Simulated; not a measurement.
# Sc2NF2 monolayer: phonons and vibrational spectra

Task: relax Sc2NF2 monolayer, then find its harmonic phonons.

Program: an electronic-structure code. Level of theory: DFT LDA, scalar-relativistic, plane waves, PAW. Results are calculated unless marked as measured.

### Step 1. Starting point

The cell holds 5 atoms: 1 N, 2 Sc and 2 F. Its edges and angles: a = 3.350 Å, b = 3.350 Å, c = 20.000 Å, α = 90.0°, β = 90.0°, γ = 120.0°. Vacuum lies along c.

Coordinates:

```
N Sc F
1.0
     3.35000    0.00000    0.00000
    -1.67500    2.90119    0.00000
     0.00000    0.00000   20.00000
N Sc F
1 2 2
Cartesian
  0.0000 0.0000 10.0000
  0.0000 1.9341 11.2000
  1.6750 0.9671 8.8000
  1.6750 0.9671 12.3500
  0.0000 1.9341 7.6500
```

### Step 2. Rough relaxation

A rough relaxation comes first, because large forces or stress need no tight tolerances yet.

The program solves this slab on a cell height of its own, 33.2 Å, in place of the one typed.

The input, input.yaml:

```yaml
crystal:
  lattice:
    - [3.35, 0.0, 0.0]
    - [-1.675, 2.90119, 0.0]
    - [0.0, 0.0, 20.0]
  atoms:
    - { symbol: "N", position: [0.0, 0.0, 0.5] }
    - { symbol: Sc, position: [0.333333, 0.666667, 0.56] }
    - { symbol: Sc, position: [0.666667, 0.333333, 0.44] }
    - { symbol: F, position: [0.666667, 0.333333, 0.6175] }
    - { symbol: F, position: [0.333333, 0.666667, 0.3825] }
  periodic: [true, true, false]
kpoints:
  mp_grid: { grid: [9, 9, 1] }
hamiltonian:
  xc: lda
scf:
  occupations: { method: gaussian, width: 0.1 }
output:
  forces: true
  stress: true
  eigenvalues: true
relax:
  adjacent_minimum: "off"
  f_tol: 0.05
  max_steps: 80
  cell: { stress_2d_tol: 0.02 }
```

Run with:

```console
dft run input.yaml --threads 8 --pin off --max-ram 14336MiB --backend cpu --events-out ev --progress --plain --runs-dir out
```

Numbers of over 12 decimals in the logs are rounded to 6 here.

What it wrote:

```text
[...]
cell:  # Å, volume = 279.9909 Å³
    - [3.120596, 0, 0]
    - [-1.560298, 2.702516, 0]
    - [0, 0, 33.2]
  atoms:
    - { symbol: N, position: [0, 0, 0.301205] }
    - { symbol: Sc, position: [0.333333, 0.666667, 0.337615] }
    - { symbol: Sc, position: [0.666667, 0.333333, 0.264794] }
    - { symbol: F, position: [0.666667, 0.333333, 0.372589] }
    - { symbol: F, position: [0.333333, 0.666667, 0.229821] }
[key lines of the parts left out:]
SCF converged after 7 iterations
Free energy (F): -6148.950560 eV
Fermi energy:    -3.965692 eV
P = ½ c Tr σ = -0.0193 N/m
```

Wall time 13 s (8 threads of Arm Neoverse V1, shared host); peak memory 0.83 GiB.

This run has no spin polarisation although its electron count is odd.

The steps of the relaxation:

| step | energy less that of the first step (eV) | largest force component (eV/Å) | volume (Å³) |
| --- | --- | --- | --- |
| 1 | 0.0000 | 0.6635 | 322.67 |
| 2 | -0.6048 | 0.3139 | 291.99 |
| 3 | -0.6678 | 0.1916 | 278.60 |
| 4 | -0.6711 | 0.0366 | 280.99 |
| 5 | -0.6709 | 0.0274 | 281.23 |
| 6 | -0.6712 | 0.0003 | 281.07 |
| 7* | -0.6540 | 0.0022 | 281.07 |
| 8 | -0.6556 | 0.0004 | 279.99 |
| 9* | -0.6544 | 0.0005 | 279.99 |

Relaxation steps marked * repeat the geometry before them on a plane-wave basis chosen anew for their cell, so energy and pressure can jump there.

Forces are held to the 12 operations that the run works with; a distortion that breaks them can't arise in this run.

| cell as run | before | after | change |
| --- | --- | --- | --- |
| a (Å) | 3.350 | 3.121 | -6.8 % |
| b (Å) | 3.350 | 3.121 | -6.8 % |

The atoms that moved most (Å, along periodic axes as changes of fractional coordinates times the final cell, across vacuum about the mean position):

| atom | dx | dy | dz | length |
| --- | --- | --- | --- | --- |
| F4 | 0.000 | 0.000 | 0.020 | 0.020 |
| F5 | 0.000 | 0.000 | -0.020 | 0.020 |
| Sc2 | 0.000 | 0.000 | 0.009 | 0.009 |
| Sc3 | 0.000 | 0.000 | -0.009 | 0.009 |

Final coordinates:

```xyz
5
Lattice="3.1206 0.0000 0.0000 -1.5603 2.7025 0.0000 0.0000 0.0000 33.2000" Properties=species:S:1:pos:R:3
N     0.0000    0.0000   10.0000
Sc    0.0000    1.8017   11.2088
Sc    1.5603    0.9008    8.7912
F     1.5603    0.9008   12.3699
F     0.0000    1.8017    7.6301
```

Numbers from this step:

| Quantity | Value |
| --- | --- |
| gap on the k-mesh | 0 eV |
| area per atom | 1.687 Å² |

The relaxation ends with a largest force component of 4.7e-4 eV/Å.

### Step 3. Relaxation

The cell and atoms are relaxed, since residual forces and stress would shift the frequencies.

The input, input.yaml:

```yaml
crystal:
  lattice:
    - [3.1205961165, 0.0, 0.0]
    - [-1.5602980583, 2.7025155119, 0.0]
    - [0.0, 0.0, 33.2]
  atoms:
    - { symbol: "N", position: [0.0, 0.0, 0.3012048193] }
    - { symbol: Sc, position: [0.3333333333, 0.6666666667, 0.3376152215] }
    - { symbol: Sc, position: [0.6666666667, 0.3333333333, 0.264794417] }
    - { symbol: F, position: [0.6666666667, 0.3333333333, 0.3725885211] }
    - { symbol: F, position: [0.3333333333, 0.6666666667, 0.2298211175] }
  periodic: [true, true, false]
kpoints:
  mp_grid: { grid: [15, 15, 1] }
hamiltonian:
  xc: lda
scf:
  occupations: { method: gaussian, width: 0.1 }
output:
  forces: true
  stress: true
  eigenvalues: true
  write_density: true
  write_potential: true
  elf: true
  volumetric_format: npy
relax:
  adjacent_minimum: "off"
  f_tol: 0.005
  max_steps: 80
  cell: { stress_2d_tol: 0.02 }
```

What it wrote:

```text
[...]
Crystal: 5 atoms, lattice volume = 279.991 Å³
Basis set: ecut = 420 eV, 5427 PW (Γ)
Bands: 26, of which v1, the nominal top of the filled ones, is band 21 counted from 1 (20 counted from 0)
Symmetry: 12 space group operations
[...]
k-points: 27 of 225
[...]
SCF iter   1: F=—  HF=-6148.993020 eV  |F-HF|=—  |Δ(HF+E_count)|=         —  Δρ=8.25e-3  dr2=1.83e-1  ethr=1.77e-3  ⟨swp⟩=9.8  Hψ=4526  notcnv=0
[...]
SCF iter   7: F=-6148.949360 eV  HF=-6148.949360 eV  |F-HF|=6.15e-8  |Δ(HF+E_count)|=   1.04e-6  Δρ=4.20e-6  dr2=3.12e-8  ethr=2.44e-10  ⟨swp⟩=25.1  Hψ=8154  notcnv=0
SCF 1 converged in 7 iterations: F = -6148.949360 eV  dr2 = 3.12e-8
[...]
relax step   1: F+E_penalty+E_count = -6148.94936026 eV  Δ(F+E_penalty+E_count) = +0.000e0 eV  max|allowed force component| = 1.439e-3 eV/Å  Δτ_max = 0.0000 Å  P = -0.029 N/m  Ω = 279.991 Å³  fix = [c, alpha, beta]  reactions: c -0.000 N/m  (7 SCF iters, dr2 threshold 1.00e-7 eV, accepted)
Crystal: 5 atoms, lattice volume = 279.912 Å³
[...]
SCF iter   5: F=-6148.949441 eV  HF=-6148.949441 eV  |F-HF|=1.82e-12  |Δ(HF+E_count)|=   2.40e-9  Δρ=1.67e-7  dr2=4.73e-11  ethr=2.40e-12  ⟨swp⟩=12.6  Hψ=5719  notcnv=0
SCF 2 converged in 5 iterations: F = -6148.949441 eV  dr2 = 4.73e-11
relax step   2: F+E_penalty+E_count = -6148.94944075 eV  Δ(F+E_penalty+E_count) = -8.049e-5 eV  max|allowed force component| = 1.864e-3 eV/Å  Δτ_max = 0.0005 Å  P = -0.002 N/m  Ω = 279.912 Å³  energy of the carried Pulay correction = +7.892e-5 eV  fix = [c, alpha, beta]  reactions: c -0.000 N/m  (5 SCF iters, dr2 threshold 9.82e-10 eV, accepted)
[...]
SCF iter   1: F=—  HF=-6148.949518 eV  |F-HF|=—  |Δ(HF+E_count)|=         —  Δρ=1.33e-6  dr2=8.26e-10  ethr=3.43e-8  ⟨swp⟩=8.3  Hψ=8039  notcnv=0
eigensolver tolerance schedule: the retry pair's looser diagonalisation over-reported the residual by 17031.26 of it (diagonalisation noise at 0.23 of the residual, at the tolerance the schedule requests for it); recorded, not acted on — ethr = c·dr2/N_el stays at c = 1.0e-1
SCF iter   2: F=—  HF=-6148.949381 eV  |F-HF|=—  |Δ(HF+E_count)|=   1.37e-4  Δρ=1.11e-6  dr2=1.62e-9  ethr=2.02e-12  ⟨swp⟩=6.0  Hψ=2763  notcnv=0
[...]
SCF iter   6: F=-6148.949381 eV  HF=-6148.949381 eV  |F-HF|=2.27e-11  |Δ(HF+E_count)|=  3.27e-11  Δρ=2.37e-8  dr2=1.50e-12  ethr=1.00e-12  ⟨swp⟩=11.8  Hψ=4783  notcnv=0
SCF 3 converged in 6 iterations: F = -6148.949381 eV  dr2 = 1.50e-12
relax step   3: F+E_penalty+E_count = -6148.94938104 eV  Δ(F+E_penalty+E_count) = +5.971e-5 eV  max|allowed force component| = 1.858e-3 eV/Å  Δτ_max = 0.0000 Å  P = -0.004 N/m  Ω = 279.912 Å³  fix = [c, alpha, beta]  reactions: c -0.000 N/m  stress off target by 3.94e-3 N/m on what of the cell is left free  SCF on the basis re-selected at this cell (its energy is not comparable with the rows above)  (6 SCF iters)
[...]
WARN: The output density's exchange-correlation potential varies sharply where the density is thin. Do not read a vacuum level from v_tot or v_xc, or from such a field of the output density. On a cell that repeats whose density bears no net charge and no dipole along the vacuum's axis use v_es (v_loc + v_h of the components); under efield.dipole_correction with no amplitude use v_es + v_field, which holds any externa [...]
SCF converged after 6 iterations
Free energy (F): -6148.949381 eV
[...]
Internal energy: -6148.943698 eV  (E = F + TS)
E sigma→0 (E₀):  -6148.946539 eV
Entropy (-TS):   -0.005683 eV (-1.137 meV/atom)
Fermi energy:    -3.919761 eV
[...]
--- Forces (eV/Å), atoms counted from 1 ---
  atom   1  N      0.00000000     0.00000000     0.00000000
  atom   2  Sc    -0.00000000    -0.00000000    -0.00185791
  atom   3  Sc     0.00000000     0.00000000     0.00185791
  atom   4  F      0.00000000     0.00000000    -0.00103919
  atom   5  F     -0.00000000    -0.00000000     0.00103919
  max |Σ_I F_I| component: 6.94e-18 eV/Å
--- 2D stress c σ (N/m, compression-positive) ---
       -0.003943      -0.000000       0.000000
       -0.000000      -0.003943      -0.000000
        0.000000      -0.000000      -0.000000
  P = ½ c Tr σ = -0.0039 N/m
--- Band table (eV; the first three rows and the last of 27) ---
  k-point 0: bands = [... 17 lower, -8.5564, -7.5634, -7.5634, -3.0104, -3.0104, -2.8622, -1.7791 (-1.7791°), -1.6543, ... 1 higher]
  k-point 1: bands = [... 17 lower, -8.5224, -7.6994, -7.5924, -3.1341, -2.9297, -2.8354, -1.6991 (-1.6990°), -1.6644, ... 1 higher]
  k-point 2: bands = [... 17 lower, -8.4533, -8.0330, -7.6654, -3.4647, -2.7148, -2.7005, -1.6946, -1.5510, ... 1 higher]
  k-point 26: bands = [... 17 lower, -8.9653, -8.9653, -8.3842, -2.7647, -2.2917, -2.2917, -1.2712, -0.9016, ... 1 higher]
  ° read free of the cell's end (the report's vacuum.weakly_bound_levels)
--- Relaxed structure (2 steps of the walk, 2 accepted, 1 SCFs on fresh bases) ---
[...]
cell:  # Å, volume = 279.9123 Å³
    - [3.120159, 2.8863474471094885e-11, 0]
    - [-1.560079, 2.702137, 0]
    - [0, 0, 33.2]
  atoms:
    - { symbol: N, position: [0, 0, 0.30120481928] }
    - { symbol: Sc, position: [0.333333, 0.666667, 0.337621] }
    - { symbol: Sc, position: [0.666667, 0.333333, 0.264789] }
    - { symbol: F, position: [0.666667, 0.333333, 0.372604] }
    - { symbol: F, position: [0.333333, 0.666667, 0.229805] }
```

Wall time 7.3 s (8 threads); peak memory 0.89 GiB; 53 s of CPU time.

Little changed from the start: no atom moved by 0.005 Å and no cell edge by 0.1 %.

Numbers from this step:

- area per atom: 1.686 Å²

Electrostatic potential energy in the ac plane at fractional y = 0.333, with atoms of Sc and F within 0.2 Å of it. With pseudopotentials it is smooth inside the atoms' cores, unlike the true potential.

Values in eV, 24 rows by 16 columns, each cell a mean:
```
  0   0   0   0   0   0   0   0   0   0   0   0   0   0   0   0
  0   0   0   0   0   0   0   0   0   0   0   0   0   0   0   0
  0   0   0   0   0   0   0   0   0   0   0   0   0   0   0   0
  0   0   0   0   0   0   0   0   0   0   0   0   0   0   0   0
  0   0   0   0   0   0   0   0   0   0   0   0   0   0   0   0
  0   0   0   0   0   0   0   0   0   0   0   0   0   0   0   0
  0   0   0   0   0   0   0   0   0   0   0   0   0   0   0   0
  0   0   0   0   0   0   0   0   0   0   0   0   0   0   0   0
  0   0   0   0   0   0   0   0   0   0   0   0   0   0   0   0
  0   0   0   0   0   0   0   0   0   0   0   0   0   0   0   0
  0   0   0   0   0   0   0   0   0   0   0   0   0   0   0   0
  0   0   0   0   0   0   0   0   0   0   0   0   0   0   0   0
  0   0   0   0   0   0   0   0   0   0   0   0   0   0   0   0
  0   0   0   0   0   0   0   0   0   0   0   0   0   0   0   0
 -1  -1  -2  -2  -1  -1  -1  -4  -9 -12 -13 -14 -13 -11  -6  -1
-10 -12 -14 -14 -13 -11  -9  -9 -13 -14 -15 -15 -15 -13 -10  -8
 -7  -8  -9  -9  -8  -7  -6  -6  -7  -7  -8  -8  -7  -7  -6  -6
-11  -7  -5  -5  -6  -9 -15 -23 -25 -25 -26 -26 -25 -25 -24 -18
 -4  -3  -3  -3  -3  -4  -5  -6  -8 -10 -11 -11 -10  -9  -7  -5
  0   0   0   0   0   0   0   0   0   0   0   0   0   0   0   0
  0   0   0   0   0   0   0   0   0   0   0   0   0   0   0   0
  0   0   0   0   0   0   0   0   0   0   0   0   0   0   0   0
  0   0   0   0   0   0   0   0   0   0   0   0   0   0   0   0
  0   0   0   0   0   0   0   0   0   0   0   0   0   0   0   0
```
Columns run along a (3.1 Å; values clipped at the 3rd and 97th percentile), rows up along c (33.2 Å). Atoms in or near the plane, at fractional coordinates: Sc at (0.67, 0.26), F at (0.67, 0.37).

Valence density in the ac plane at fractional y = 0.333, with atoms of Sc and F within 0.2 Å of it. It is the smooth field of the valence electrons, not physical close to the nuclei.

Ten steps, logarithmic in the rise over the least value, from '0' (0.00 × 1e0 e/Å³) to '9' (5.50 × 1e0 e/Å³), each cell a mean:
```
0000000000000000
0000000000000000
0000000000000000
0000000000000000
0000000000000000
0000000000000000
0000000000000000
0000000000000000
0000000000000000
0000000000000000
0000000000000000
0000000000000000
0000000000000000
0000000000000000
2100112468998753
3344433468898654
4455443333333333
3333334689999875
3334332234444322
0000000000000000
0000000000000000
0000000000000000
0000000000000000
0000000000000000
```
Columns run along a (3.1 Å), rows up along c (33.2 Å). Atoms in or near the plane, at fractional coordinates: Sc at (0.67, 0.26), F at (0.67, 0.37).

ELF in the ac plane at fractional y = 0.333, with atoms of Sc and F within 0.2 Å of it. It is the smooth field of the valence electrons, not physical close to the nuclei.

Values, 24 rows by 16 columns, each cell a mean:
```
0.00 0.00 0.00 0.00 0.00 0.00 0.00 0.00 0.00 0.00 0.00 0.00 0.00 0.00 0.00 0.00
0.00 0.00 0.00 0.00 0.00 0.00 0.00 0.00 0.00 0.00 0.00 0.00 0.00 0.00 0.00 0.00
0.00 0.00 0.00 0.00 0.00 0.00 0.00 0.00 0.00 0.00 0.00 0.00 0.00 0.00 0.00 0.00
0.00 0.00 0.00 0.00 0.00 0.00 0.00 0.00 0.00 0.00 0.00 0.00 0.00 0.00 0.00 0.00
0.00 0.00 0.00 0.00 0.00 0.00 0.00 0.00 0.00 0.00 0.00 0.00 0.00 0.00 0.00 0.00
0.00 0.00 0.00 0.00 0.00 0.00 0.00 0.00 0.00 0.00 0.00 0.00 0.00 0.00 0.00 0.00
0.00 0.00 0.00 0.00 0.00 0.00 0.00 0.00 0.00 0.00 0.00 0.00 0.00 0.00 0.00 0.00
0.00 0.00 0.00 0.00 0.00 0.00 0.00 0.00 0.00 0.00 0.00 0.00 0.00 0.00 0.00 0.00
0.00 0.00 0.00 0.00 0.00 0.00 0.00 0.00 0.00 0.00 0.00 0.00 0.00 0.00 0.00 0.00
0.00 0.00 0.00 0.00 0.00 0.00 0.00 0.00 0.00 0.00 0.00 0.00 0.00 0.00 0.00 0.00
0.00 0.00 0.00 0.00 0.00 0.00 0.00 0.00 0.00 0.00 0.00 0.00 0.00 0.00 0.00 0.00
0.00 0.00 0.00 0.00 0.00 0.00 0.00 0.00 0.00 0.00 0.00 0.00 0.00 0.00 0.00 0.00
0.00 0.00 0.00 0.00 0.00 0.00 0.00 0.00 0.00 0.00 0.00 0.00 0.00 0.00 0.00 0.00
0.01 0.00 0.00 0.00 0.00 0.00 0.01 0.02 0.04 0.05 0.05 0.05 0.05 0.04 0.03 0.02
0.24 0.07 0.02 0.01 0.04 0.18 0.38 0.54 0.63 0.66 0.64 0.63 0.65 0.64 0.57 0.44
0.13 0.13 0.17 0.18 0.15 0.14 0.21 0.34 0.46 0.51 0.51 0.50 0.52 0.49 0.39 0.24
0.37 0.44 0.47 0.47 0.45 0.40 0.30 0.21 0.16 0.15 0.16 0.16 0.16 0.16 0.20 0.28
0.13 0.18 0.27 0.28 0.21 0.13 0.20 0.47 0.65 0.61 0.47 0.45 0.57 0.66 0.55 0.28
0.28 0.42 0.50 0.50 0.45 0.34 0.20 0.11 0.12 0.16 0.20 0.20 0.18 0.13 0.09 0.14
0.05 0.07 0.08 0.09 0.07 0.05 0.03 0.02 0.01 0.00 0.00 0.00 0.00 0.00 0.01 0.02
0.00 0.00 0.00 0.00 0.00 0.00 0.00 0.00 0.00 0.00 0.00 0.00 0.00 0.00 0.00 0.00
0.00 0.00 0.00 0.00 0.00 0.00 0.00 0.00 0.00 0.00 0.00 0.00 0.00 0.00 0.00 0.00
0.00 0.00 0.00 0.00 0.00 0.00 0.00 0.00 0.00 0.00 0.00 0.00 0.00 0.00 0.00 0.00
0.00 0.00 0.00 0.00 0.00 0.00 0.00 0.00 0.00 0.00 0.00 0.00 0.00 0.00 0.00 0.00
```
Columns run along a (3.1 Å), rows up along c (33.2 Å). Atoms in or near the plane, at fractional coordinates: Sc at (0.67, 0.26), F at (0.67, 0.37).

[end of part 1 of 3]

[Logs are printed without paths, hosts, clocks, repeated set-up lines and the standing remarks that a program may print on its own settings, such as how far it seeks lower states.]

[Hosts, paths, dates, database ids (printed as entryN), source tags and the programs' standing remarks are cut or masked in the printed files.]
